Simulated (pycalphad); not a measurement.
## Effect of Zn content in Al-Zn-Sn

CALPHAD calculation (pycalphad, COST 507 light-alloy database (1999)), 1 atm. The database dates from 1999; later assessments differ in places, in temperatures and in the compounds included. Amounts are mole fractions of atoms.

```
alloy                    liquidus (K)  first solid  solidus (K)                              phases at 400 K
-----------------------  ------------  -----------  -----------  -------------------------------------------
Al-0.19Zn-0.29Sn (at.%)           931       FCC_A1          501               FCC_A1 1.00, BCT_A5 under 0.01
Al-0.58Zn-0.29Sn (at.%)           929       FCC_A1          498               FCC_A1 1.00, BCT_A5 under 0.01
Al-0.78Zn-0.29Sn (at.%)           929       FCC_A1          497               FCC_A1 1.00, BCT_A5 under 0.01
Al-1.17Zn-0.29Sn (at.%)           927       FCC_A1          494               FCC_A1 1.00, BCT_A5 under 0.01
Al-2.34Zn-0.29Sn (at.%)           923       FCC_A1          487               FCC_A1 1.00, BCT_A5 under 0.01
Al-3.12Zn-0.29Sn (at.%)           920       FCC_A1          482  FCC_A1 0.99, HCP_ZN 0.01, BCT_A5 under 0.01
```

FCC_A1 is fcc; HCP_ZN is hcp (Zn); BCT_A5 is bct (Sn).
